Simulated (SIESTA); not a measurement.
SIESTA run on BP (Imm2, 2 atoms in the cell): self-consistent single point.

Level of theory: GGA PBE, numerical atomic orbitals DZP, PseudoDojo PBE standard norm-conserving potentials (rewritten from UPF to PSML) (SIESTA 5.4.2).

The change in words: 1 x 1 x 1 supercell, one P atom moved by 0.02 angstrom along z. Reference geometry:
```xyz
2
Lattice="0.0000 2.2814 2.2814 2.2814 0.0000 2.2814 2.2814 2.2814 0.0000" Properties=species:S:1:pos:R:3 pbc="T T T"
B      0.0000     0.0000     0.0000
P      1.1407     1.1407     1.1407
```

Reference input (self-consistent single point, DFT, GGA PBE, numerical atomic orbitals DZP, PseudoDojo PBE standard norm-conserving potentials (rewritten from UPF to PSML)): XC.functional = GGA; XC.authors = PBE; potentials = PseudoDojo PBE standard; PAO.BasisSize = DZP; PAO.EnergyShift = 0.01 Ry; MeshCutoff = 350 Ry; kgrid.MonkhorstPack = 6 6 6; OccupationFunction = FD; ElectronicTemperature = 0.05 eV; MaxSCFIterations = 150; SCF.Mixer.Method = Broyden; SCF.Mixer.Weight = 0.2. This run's input differs from it in these lines:

```diff
@@ -19,3 +19,3 @@
      0.000000000    0.000000000    0.000000000  1
-     2.155563347    2.155563347    2.155563347  2
+     2.155563347    2.155563347    2.193354684  2
 %endblock AtomicCoordinatesAndAtomicSpecies
```

Output, abridged:

```
        iscf     Eharris(eV)        E_KS(eV)     FreeEng(eV)     dDmax    Ef(eV) dHmax(eV)
   scf:    1     -265.193988     -268.551762     -268.551762  1.831292 -4.434290  2.309395
   scf:    2     -269.143420     -268.873077     -268.873077  0.028186 -4.288822  1.371839
   scf:    3     -269.074393     -269.015415     -269.015415  0.046954 -4.079959  0.240928
   scf:    4     -269.019084     -269.017416     -269.017416  0.021101 -3.979087  0.047869
   scf:    5     -269.017844     -269.017702     -269.017702  0.002013 -3.984674  0.003453
   [... 6 lines left out ...]
   scf:   12     -269.017704     -269.017704     -269.017704  0.000019 -3.985703  0.000276
   scf:   13     -269.017704     -269.017704     -269.017704  0.000015 -3.985737  0.000234
   scf:   14     -269.017704     -269.017704     -269.017704  0.000010 -3.985768  0.000190
   scf:   15     -269.017704     -269.017704     -269.017704  0.000008 -3.985772  0.000154
SCF Convergence by DM+H criterion
max |DM_out - DM_in|         :     0.0000076157
max |H_out - H_in|      (eV) :     0.0001542338
SCF cycle converged after 15 iterations

Using DM_out to compute the final energy and forces

siesta: E_KS(eV) =             -269.0177

siesta: E_KS - E_eggbox =      -269.0177

siesta: Atomic forces (eV/Ang):
     1   -0.000074   -0.000074    0.396413
     2    0.000074    0.000074   -0.397005
   Tot   -0.000000   -0.000000   -0.000593
   Max    0.397005
   Res    0.229040    sqrt( Sum f_i^2 / 3N )
   Max    0.397005    constrained

Stress tensor Voigt[x,y,z,yz,xz,xy] (kbar):      -10.36      -10.36       -9.95        0.01        0.01       11.02
(Free)E + p*V (eV/cell)     -268.8662
Target enthalpy (eV/cell)     -269.0177

siesta: Program's energy decomposition (eV):
siesta: FreeEng =      -269.017704

   [... lines left out ...]
siesta:    -0.006465    0.006876    0.000005
siesta:     0.006876   -0.006465    0.000005
siesta:     0.000005    0.000005   -0.006211

siesta: Cell volume =         23.746836 Ang**3

siesta: Pressure (static):
siesta:                Solid            Molecule  Units
siesta:           0.00006949          0.00013986  Ry/Bohr**3
siesta:           0.00638046          0.01284140  eV/Ang**3
siesta:          10.22262621         20.57418575  kBar
```

The run converged in 15 iterations. Against the reference run the free energy goes up by 2.0 meV/atom, the pressure moves little (0.99 to 1.02 GPa), the largest force goes from 0.000 to 0.397 eV/Å and the gap on the mesh goes from 1.356 to 1.191 eV.

The starting cell has typed, rounded lattice constants, without a prior relaxation at this level. Its lattice was rescaled by up to half a per cent. For this run, on top of that: 1 x 1 x 1 supercell, one P atom moved by 0.02 angstrom along z. Values carry the incompleteness of an atom-centred basis.
